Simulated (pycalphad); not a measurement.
Source of the numbers: pycalphad with the COST 507 light-alloy database (1999); pressure 1 atm. The database dates from 1999; later assessments differ in places, in temperatures and in the compounds included.

Problem. How does the equilibrium phase assembly of Al-2.73Ce (at.%) change on cooling from 1750 K to 500 K?

Solution. 
```json
[
 {"T (K)": "902.3", "phases above": "liquid", "phases below": "fcc + liquid"},
 {"T (K)": "897.0", "phases above": "fcc + liquid", "phases below": "AL11_CEND3L + fcc"}
]
```
Changes were sought between steps of 25 K, so a narrower field can be missed.

Database names, with the compositions (at.%) that they take in these runs: AL11_CEND3L: Al 79 Ce 21.
